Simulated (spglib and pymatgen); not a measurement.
Simulated powder pattern, Fe Kα, λ = 1.93735 Å (kinematic, ideal powder, no thermal factors, no anomalous dispersion; the 14 strongest lines at most, above 1 %, up to 2θ = 90°):

```tsv
2θ (°)	I/Imax (%)
35.96	100
38.89	81
41.93	21
43.43	25
45.13	19
60.41	16
61.96	22
63.29	22
68.31	11
72.97	16
75.44	13
76.25	9.3
78.47	11
80.89	11
```

**Question.** Which structure gives this pattern?
(A) ErTaO4, P2/c (No. 13), a = 5.0790 Å, b = 5.4145 Å, c = 5.2677 Å, α = γ = 90.00°, β = 96.27°
(B) Er2SeO2, P-3m1 (No. 164), a = b = 3.7785 Å, c = 6.7278 Å, α = β = 90.00°, γ = 120.00°
(C) TaAlO4, C2/m (No. 12), a = 12.1352 Å, b = 3.7789 Å, c = 6.4617 Å, α = γ = 90.00°, β = 107.71°
(D) RbErO2, R-3m, hexagonal axes (No. 166), a = b = 3.4334 Å, c = 19.4872 Å, α = β = 90.00°, γ = 120.00°

**Answer.** A, ErTaO4, P2/c (No. 13), a = 5.0790 Å, b = 5.4145 Å, c = 5.2677 Å, α = γ = 90.00°, β = 96.27°

Other candidates: Er2SeO2, DFT-relaxed, Materials Project mp-13975; RbErO2, DFT-relaxed, Materials Project mp-7477; TaAlO4, DFT-relaxed, Materials Project mp-14333.

Coordinates from mp-3444 of the Materials Project (computed, not measured). Worked out with spglib and pymatgen to 0.01 Å.
